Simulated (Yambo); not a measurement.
BSE-type run in Yambo on GaP (wurtzite, space group P6_3mc, No. 186) under isotropic strain of +1 % on all lattice vectors, at zero momentum.

Quantum ESPRESSO step (PBE, PseudoDojo stringent norm-conserving files, scalar-relativistic):
```
&CONTROL
  calculation = 'nscf'
  pseudo_dir = './pseudo'
  outdir = './out'
/
&SYSTEM
  ibrav = 0
  nat = 4
  ntyp = 2
  ecutwfc = 114.0
  ecutrho = 456.0
  occupations = 'fixed'
  force_symmorphic = .true.
  nbnd = 60
/
&ELECTRONS
  conv_thr = 4e-09
  diago_full_acc = .true.
  diago_thr_init = 1e-08
/
ATOMIC_SPECIES
P 30.9738 P.upf
Ga 69.7230 Ga.upf
CELL_PARAMETERS angstrom
  3.873142562642   0.000000000000   0.000000000000
 -1.936571281321   3.354239851727   0.000000000000
  0.000000000000   0.000000000000   6.380011962962
ATOMIC_POSITIONS crystal
P   0.666666724402   0.333333448803   0.873964694969
P   0.333333391068   0.666666782137   0.373964694969
Ga   0.666666724402   0.333333448803   0.500035028205
Ga   0.333333391068   0.666666782137   0.000035028205
K_POINTS automatic
9 9 4 0 0 0
```

Yambo input:
```
rim_cut
optics
bse
bss
dipoles
em1s
RandQpts= 1000000
RandGvec= 1 Ry
FFTGvecs= 40 Ry
Chimod= "HARTREE"
BSKmod= "SEX"
BSEmod= "resonant"
BSSmod= "hs"
BSENGexx= 15 Ry
BSENGBlk= 4 Ry
% KfnQP_E
 0.799 | 1.0 | 1.0 |
%
% BSEQptR
 1 | 1 |
%
% BSEBands
 22 | 31 |
%
% BEnRange
 0.0 | 7.1 | eV
%
% BDmRange
 0.15 | 0.15 | eV
%
BEnSteps= 142
% BLongDir
 1.0 | 0.0 | 0.0 |
%
BSHayTrs= -0.02
BSSNEig= 24
WRbsWF
% BndsRnXs
 9 | 56 |
%
NGsBlkXs= 4 Ry
% LongDrXs
 1.0 | 1.0 | 1.0 |
%
```

From the report:

The dimension is k points × valence × conduction bands = 324 × 5 × 5 = 8100.
```
   [SLEPC] Approach                          : Krylov-Schur
   [SLEPC] Number of requested eigenvalues   :  24
   [SLEPC] Number of eigenvalues        [NEV]:  24
    [K] Dimension                                    :   8100
    [K] Bands                                        :  22  31
    [K] Exchange res                                 : yes
    [K] Correlation res                              : yes
    [K] W interaction is bare                        : no
    [K] RL vectors exchange                          :   573
    [K] RL vectors correlation                       :   85
    [W] Matrix size                                  :   85
    [W] Bands                                        :    9   56
    [W] Coulomb Cutoff                               : none
    [W] Hxc Kernel                                   : HARTREE
```

Spin-orbit coupling is not included.

Geometry strained from the cell relaxed with PBEsol, atoms relaxed again.

This is not the ordinary phase of the substance; no match was found in the copy of COD used, and its stability was not checked.
